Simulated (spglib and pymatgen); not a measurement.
**ScRh3C: a form to analyse**

The cell below is in an arbitrary setting: basis, origin, orientation and order of atoms are not standard.

```
CELL_PARAMETERS angstrom
      6.97628    -0.51315    -0.93725
     -5.09876    -2.39737    -1.20918
     -0.39916     3.24302    -4.74661
ATOMIC_POSITIONS crystal
  C  0.73402 0.41271 0.86390
  C  0.73402 0.91271 0.36390
  Rh 0.73402 0.66271 0.61390
  Rh 0.23402 0.91271 0.86390
  Rh 0.73402 0.66271 0.11390
  Rh 0.23402 0.41271 0.36390
  Rh 0.73402 0.16271 0.11390
  Rh 0.73402 0.16271 0.61390
  Sc 0.23402 0.91271 0.36390
  Sc 0.23402 0.41271 0.86390
```

Task: Reduce this cell to its standard setting and name the space group.

Result: Cubic, point group m-3m, Pearson symbol cP5, anti-perovskite structure; the primitive cell holds 5 atoms. Sites, in one of the equivalent choices of origin:

Space group Pm-3m (No. 221); a = b = c = 4.0747 Å, α = β = γ = 90.00°

```json
[
 {"atom": "Sc", "site": "1a", "symmetry": "m-3m", "x": "0.0000", "y": "0.0000", "z": "0.0000"},
 {"atom": "Rh", "site": "3c", "symmetry": "4/mm.m", "x": "0.0000", "y": "0.5000", "z": "0.5000"},
 {"atom": "C", "site": "1b", "symmetry": "m-3m", "x": "0.5000", "y": "0.5000", "z": "0.5000"}
]
```

Coordinates from mp-10712 of the Materials Project (computed, not measured). (spglib and pymatgen; tolerance 0.01 Å.)
